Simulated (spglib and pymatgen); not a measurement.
Space group I2₁2₁2₁ (No. 24); a = 5.4710 Å, b = 5.4782 Å, c = 10.8678 Å, α = 90.00°, β = 90.00°, γ = 90.00°

```json
[
 {"atom": "Ga", "site": "4c", "symmetry": "..2", "x": "0.5000", "y": "0.2500", "z": "0.1196"},
 {"atom": "Cu", "site": "4c", "symmetry": "..2", "x": "0.0000", "y": "0.2500", "z": "0.3862"},
 {"atom": "Se", "site": "4a", "symmetry": "2..", "x": "0.2420", "y": "0.0000", "z": "0.2500"},
 {"atom": "S", "site": "4b", "symmetry": ".2.", "x": "0.2500", "y": "0.4994", "z": "0.0000"}
]
```

In the conventional cell, repeated periodically, the S atom at (0.2500, 0.4994, 0.0000) of the first cell is removed; no atom relaxes.

Task: What space group results, and how do the sites split?

Result: Monoclinic, point group 2 (order 2, from 4), Pearson symbol mP15. Sites in one of the equivalent settings:

Space group P2 (No. 3); a = 5.471 Å, b = 5.478 Å, c = 10.868 Å, α = β = γ = 90.00°

```json
[
 {"atom": "Ga", "site": "2e", "symmetry": "1", "x": "0.2500", "y": "0.2500", "z": "0.1196"},
 {"atom": "Ga", "site": "2e", "symmetry": "1", "x": "0.7500", "y": "0.7500", "z": "0.6196"},
 {"atom": "Cu", "site": "2e", "symmetry": "1", "x": "0.7500", "y": "0.7500", "z": "0.1138"},
 {"atom": "Cu", "site": "2e", "symmetry": "1", "x": "0.2500", "y": "0.2500", "z": "0.6138"},
 {"atom": "Se", "site": "2e", "symmetry": "1", "x": "0.5080", "y": "0.5000", "z": "0.2500"},
 {"atom": "Se", "site": "2e", "symmetry": "1", "x": "0.0080", "y": "0.0000", "z": "0.7500"},
 {"atom": "S", "site": "1c", "symmetry": "2", "x": "0.5000", "y": "0.0006", "z": "0.0000"},
 {"atom": "S", "site": "1d", "symmetry": "2", "x": "0.5000", "y": "0.9994", "z": "0.5000"},
 {"atom": "S", "site": "1b", "symmetry": "2", "x": "0.0000", "y": "0.5006", "z": "0.5000"}
]
```

Structure: Materials Project mp-1224872, relaxed with DFT. Analysis: spglib and pymatgen, 0.01 Å.
